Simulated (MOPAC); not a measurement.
A run for MOPAC: AM1 on CH6SiSn (SMILES [CH3][Sn][SiH3]), a point of a torsion scan.

```
AM1 1SCF PRECISE CHARGE=0 THREADS=1
CH6SiSn

C      1.80813722 1    -0.10388612 1     0.09330092 1
Sn     0.42933586 1     0.86964832 1    -1.40115654 1
Si    -1.71241450 1     0.15038180 1    -0.08398167 1
H      1.59981924 1    -1.16971885 1     0.18243223 1
H      2.86157518 1    -0.00240057 1    -0.16707048 1
H      1.67895505 1     0.32657030 1     1.08592757 1
H     -1.64199066 1     0.24171621 1     1.38401312 1
H     -2.11739444 1    -1.24631295 1    -0.32767331 1
H     -2.93422190 1     0.91119257 1    -0.40752696 1
```

The log:

```
*******************************************************************************
 **                                                                           **
 **                              MOPAC v23.2.5                                **
 **                                                                           **
 *******************************************************************************
 ** MOPAC's Digital Object Identifier: https://doi.org/10.5281/zenodo.6511958 **
 **                                                                           **
 ** Please cite the open-source release paper for use of this MOPAC version:  **
 ** J. E. Moussa and J. J. P. Stewart (2026)                                  **
 ** MOPAC: An open-source semiempirical molecular orbital program             **
 ** J. Open Source Softw., 11(119), 8025, https://doi.org/10.21105/joss.08025 **
 *******************************************************************************

                              AM1 CALCULATION RESULTS

 *******************************************************************************
 *  AM1        - The AM1 Hamiltonian to be used
 *
 *
 *
 *                 CHARGE ON SYSTEM = 0
 *
 *
 *
 *  PRECISE    - TIGHTER CRITERIA TO BE USED
 *  1SCF       - DO 1 SCF AND THEN STOP
 *  THREADS=1  - MULTI-THREADING NOT USED
 *  T=         - A TIME OF 172800.0 SECONDS REQUESTED
 *  DUMP=N     - RESTART FILE WRITTEN EVERY 7200.0 SECONDS REQUESTED
 *******************************************************************************
AM1 1SCF PRECISE CHARGE=0 THREADS=1
 CH6SiSn

   ATOM   CHEMICAL          X               Y               Z
  NUMBER   SYMBOL      (ANGSTROMS)     (ANGSTROMS)     (ANGSTROMS)

     1       C          1.80813722  *  -0.10388612  *   0.09330092  *
     2      Sn          0.42933586  *   0.86964832  *  -1.40115654  *
     3      Si         -1.71241450  *   0.15038180  *  -0.08398167  *
     4       H          1.59981924  *  -1.16971885  *   0.18243223  *
     5       H          2.86157518  *  -0.00240057  *  -0.16707048  *
     6       H          1.67895505  *   0.32657030  *   1.08592757  *
     7       H         -1.64199066  *   0.24171621  *   1.38401312  *
     8       H         -2.11739444  *  -1.24631295  *  -0.32767331  *
     9       H         -2.93422190  *   0.91119257  *  -0.40752696  *



          CARTESIAN COORDINATES

    NO.       ATOM           X           Y           Z

     1         C          1.8081     -0.1039      0.0933
     2        Sn          0.4293      0.8696     -1.4012
     3        Si         -1.7124      0.1504     -0.0840
     4         H          1.5998     -1.1697      0.1824
     5         H          2.8616     -0.0024     -0.1671
     6         H          1.6790      0.3266      1.0859
     7         H         -1.6420      0.2417      1.3840
     8         H         -2.1174     -1.2463     -0.3277
     9         H         -2.9342      0.9112     -0.4075

  H: (AM1): M.J.S. DEWAR ET AL, J. AM. CHEM. SOC. 107 3902-3909 (1985)
  C: (AM1): M.J.S. DEWAR ET AL, J. AM. CHEM. SOC. 107 3902-3909 (1985)
 Si: (AM1): M.J.S.DEWAR, C. JIE, ORGANOMETALLICS, 6, 1486-1490 (1987).
 Sn: (AM1): J. J. P. STEWART, J. MOL. MOD., 10, 155-164 (2004)

           Empirical Formula: C H6 Sn Si  =     9 atoms



      MOLECULAR POINT GROUP   :   C1


      RHF CALCULATION, NO. OF DOUBLY OCCUPIED LEVELS = 9


 -------------------------------------------------------------------------------
 AM1 1SCF PRECISE CHARGE=0 THREADS=1
 CH6SiSn



     1SCF WAS SPECIFIED, SO BFGS WAS NOT USED
     SCF FIELD WAS ACHIEVED


                              AM1 CALCULATION
                                                       MOPAC v23.2.5 Linux




          FINAL HEAT OF FORMATION =         35.70348 KCAL/MOL =     149.38335 KJ/MOL


          COSMO AREA              =        139.92 SQUARE ANGSTROMS
          COSMO VOLUME            =        138.15 CUBIC ANGSTROMS

          IONIZATION POTENTIAL    =          8.036916 EV
          HOMO LUMO ENERGIES (EV) =         -8.037 -1.873
          NO. OF FILLED LEVELS    =          9
          MOLECULAR WEIGHT        =        164.8339         POINT GROUP:  C1

          MOLECULAR DIMENSIONS (Angstroms)

            Atom       Atom       Distance
            H     9    H     5     5.87229
           Sn     2    H     7     3.01387
            H     6    H     8     2.43411


          SCF CALCULATIONS        =          1





   ATOM   CHEMICAL          X               Y               Z
  NUMBER   SYMBOL      (ANGSTROMS)     (ANGSTROMS)     (ANGSTROMS)

     1       C          1.80813722  *  -0.10388612  *   0.09330092  *
     2      Sn          0.42933586  *   0.86964832  *  -1.40115654  *
     3      Si         -1.71241450  *   0.15038180  *  -0.08398167  *
     4       H          1.59981924  *  -1.16971885  *   0.18243223  *
     5       H          2.86157518  *  -0.00240057  *  -0.16707048  *
     6       H          1.67895505  *   0.32657030  *   1.08592757  *
     7       H         -1.64199066  *   0.24171621  *   1.38401312  *
     8       H         -2.11739444  *  -1.24631295  *  -0.32767331  *
     9       H         -2.93422190  *   0.91119257  *  -0.40752696  *

                             CARTESIAN COORDINATES

   1    C        1.808137220    -0.103886120     0.093300920
   2   Sn        0.429335860     0.869648320    -1.401156540
   3   Si       -1.712414500     0.150381800    -0.083981670
   4    H        1.599819240    -1.169718850     0.182432230
   5    H        2.861575180    -0.002400570    -0.167070480
   6    H        1.678955050     0.326570300     1.085927570
   7    H       -1.641990660     0.241716210     1.384013120
   8    H       -2.117394440    -1.246312950    -0.327673310
   9    H       -2.934221900     0.911192570    -0.407526960


           Empirical Formula: C H6 Sn Si  =     9 atoms



      MOLECULAR POINT GROUP   :   C1


                  EIGENVALUES
 -28.45526 -15.56443 -13.70876 -13.02962 -13.02313 -11.47466 -11.40619  -9.33286
  -8.03692  -1.87320  -0.02623   1.41166   2.08925   2.19531   3.32492   5.03352
   5.10099   5.89291


              NET ATOMIC CHARGES AND DIPOLE CONTRIBUTIONS

  ATOM NO.   TYPE          CHARGE      No. of ELECS.   s-Pop       p-Pop
    1          C          -0.609307        4.6093     1.26859     3.34072
    2         Sn           0.816816        3.1832     1.93901     1.24418
    3         Si          -0.155146        4.1551     0.96087     3.19428
    4          H           0.076731        0.9233     0.92327
    5          H           0.069754        0.9302     0.93025
    6          H           0.077444        0.9226     0.92256
    7          H          -0.094326        1.0943     1.09433
    8          H          -0.089334        1.0893     1.08933
    9          H          -0.092632        1.0926     1.09263
 DIPOLE           X         Y         Z       TOTAL
 POINT-CHG.     2.800     3.313    -5.598     7.082
 HYBRID        -0.584    -2.308     3.715     4.412
 SUM            2.216     1.005    -1.883     3.077


          ATOMIC ORBITAL ELECTRON POPULATIONS

     Atom    s        px        py        pz
    1  C   1.26859   1.11830   1.07148   1.15094
    2 Sn   1.93901   0.55069   0.21817   0.47532
    3 Si   0.96087   1.21025   0.96016   1.02387
    4  H   0.92327
    5  H   0.93025
    6  H   0.92256
    7  H   1.09433
    8  H   1.08933
    9  H   1.09263

 **********************
 *                    *
 * JOB ENDED NORMALLY *
 *                    *
 **********************




 == MOPAC DONE ==
```

The run finished.

Cost: about 0.020 core-seconds (a rough figure).
